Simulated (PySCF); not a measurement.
ClO3Re, singlet, at a GFN2-xTB geometry (such geometries of metal compounds can be far from the true shape) (core potentials on Re); PySCF with DF-CAMB3LYP/def2-SVP.

Input for PySCF:
```python
from pyscf import gto, scf, dft

mol = gto.Mole()
mol.atom = '''
    Re    0.168127   -0.013475   -0.119101
    O     1.159726    1.265713    0.262769
    O     0.904925   -1.467002    0.212262
    O    -0.329928    0.062255   -1.703911
    Cl   -1.558074    0.124877    1.103743
'''
mol.basis = 'def2-svp'
mol.ecp = {'Re': 'def2-svp'}
mol.charge = 0
mol.spin = 0
mol.verbose = 4
mol.build()

mf = dft.RKS(mol)
mf.xc = 'camb3lyp'
mf = mf.density_fit(auxbasis='def2-universal-jkfit')
mf.kernel()
```

Question: Predict the main parts of the log of this PySCF run.

Answer: 
```
PySCF version 2.14.0

[INPUT] verbose = 4
[INPUT] num. atoms = 5
[INPUT] num. electrons = 56
[INPUT] charge = 0
[INPUT] spin (= nelec alpha-beta = 2S) = 0
[INPUT] symmetry False subgroup None
[INPUT] Mole.unit = angstrom
[INPUT] Symbol           X                Y                Z      unit          X                Y                Z       unit  Magmom
[INPUT]  1 Re     0.168127000000  -0.013475000000  -0.119101000000 AA    0.317713984145  -0.025464059529  -0.225068271162 Bohr   0.0
[INPUT]  2 O      1.159726000000   1.265713000000   0.262769000000 AA    2.191564519537   2.391850922302   0.496561444026 Bohr   0.0
[INPUT]  3 O      0.904925000000  -1.467002000000   0.212262000000 AA    1.710060413272  -2.772232004189   0.401117046652 Bohr   0.0
[INPUT]  4 O     -0.329928000000   0.062255000000  -1.703911000000 AA   -0.623473560826   0.117644899885  -3.219925130634 Bohr   0.0
[INPUT]  5 Cl    -1.558074000000   0.124877000000   1.103743000000 AA   -2.944333141806   0.235983329257   2.085771981906 Bohr   0.0

nuclear repulsion = 285.660828253845
number of shells = 38
number of NR pGTOs = 165
number of NR cGTOs = 92
basis = def2-svp
ecp = {'Re': 'def2-svp'}

******** <class 'pyscf.df.df_jk.DFRKS'> ********
method = DFRKS
initial guess = minao
damping factor = 0
level_shift factor = 0
DIIS = <class 'pyscf.scf.diis.CDIIS'>
diis_start_cycle = 1
diis_space = 8
diis_damp = 0
SCF conv_tol = 1e-09
SCF conv_tol_grad = None
SCF max_cycles = 50
direct_scf = False
XC library pyscf.dft.libxc version 7.1.2
    S. Lehtola, C. Steigemann, M. J. T. Oliveira, and M. A. L. Marques,  SoftwareX 7, 1–5 (2018)
XC functionals = camb3lyp
    T. Yanai, D. P. Tew, and N. C. Handy,  Chem. Phys. Lett. 393, 51 (2004)
radial grids:
    Treutler-Ahlrichs [JCP 102, 346 (1995); DOI:10.1063/1.469408] (M4) radial grids

becke partition: Becke, JCP 88, 2547 (1988); DOI:10.1063/1.454033
pruning grids: <function nwchem_prune>
grids dens level: 3
symmetrized grids: False
atomic radii adjust function: <function treutler_atomic_radii_adjust>
small_rho_cutoff = 0
Set gradient conv threshold to 3.16228e-05
Initial guess from minao.
tot grids = 85440
******** <class 'pyscf.df.df.DF'> ********
auxbasis = def2-universal-jkfit
Create RSH-DF object <pyscf.df.df.DF object> for omega=0.33
******** <class 'pyscf.df.df.DF'> ********
auxbasis = auxmol.basis = def2-universal-jkfit
init E= -751.406746567008
  HOMO = -0.640565010833348  LUMO = -0.363758467042636  gap/eV = 7.53229
cycle= 1 E= -763.310164418324  delta_E= -11.9  |g|= 1.68  |ddm|= 7.92
  HOMO = -0.242190555190331  LUMO = -0.108802968193783  gap/eV = 3.62966
cycle= 2 E= -760.855914993851  delta_E= 2.45  |g|= 3.93  |ddm|= 3.93
  HOMO = -0.388638843471333  LUMO = -0.031966605313847  gap/eV = 9.70555
cycle= 3 E= -763.823679934712  delta_E= -2.97  |g|= 0.238  |ddm|= 2.98
  HOMO = -0.434227354697382  LUMO = -0.0862377055950821  gap/eV = 9.46928
cycle= 4 E= -763.834641488434  delta_E= -0.011  |g|= 0.0727  |ddm|= 0.328
  HOMO = -0.421851818129812  LUMO = -0.0666565303828604  gap/eV = 9.66536
cycle= 5 E= -763.835812344886  delta_E= -0.00117  |g|= 0.0258  |ddm|= 0.0968
  HOMO = -0.42389671404421  LUMO = -0.0676609995192463  gap/eV = 9.69367
cycle= 6 E= -763.835983700158  delta_E= -0.000171  |g|= 0.00293  |ddm|= 0.03
  HOMO = -0.424121440045816  LUMO = -0.0677277364232624  gap/eV = 9.69797
cycle= 7 E= -763.835987610811  delta_E= -3.91e-06  |g|= 0.00113  |ddm|= 0.00564
  HOMO = -0.424239034475293  LUMO = -0.0678520185652576  gap/eV = 9.69778
cycle= 8 E= -763.835988270423  delta_E= -6.6e-07  |g|= 0.000361  |ddm|= 0.00229
  HOMO = -0.424237605798753  LUMO = -0.067847430075736  gap/eV = 9.69787
cycle= 9 E= -763.835988330226  delta_E= -5.98e-08  |g|= 0.000255  |ddm|= 0.000842
  HOMO = -0.424238127634462  LUMO = -0.0678411214873739  gap/eV = 9.69806
cycle= 10 E= -763.835988341414  delta_E= -1.12e-08  |g|= 0.000141  |ddm|= 0.00027
  HOMO = -0.424238797650185  LUMO = -0.0678383272684208  gap/eV = 9.69815
cycle= 11 E= -763.835988346277  delta_E= -4.86e-09  |g|= 3.23e-05  |ddm|= 0.000142
  HOMO = -0.424241053935811  LUMO = -0.0678375516353511  gap/eV = 9.69823
cycle= 12 E= -763.835988346542  delta_E= -2.65e-10  |g|= 2.34e-05  |ddm|= 6.29e-05
  HOMO = -0.424238306890281  LUMO = -0.0678390505776446  gap/eV = 9.69812
Extra cycle  E= -763.83598834619  delta_E= 3.52e-10  |g|= 5.22e-05  |ddm|= 5.06e-05
converged SCF energy = -763.83598834619
```
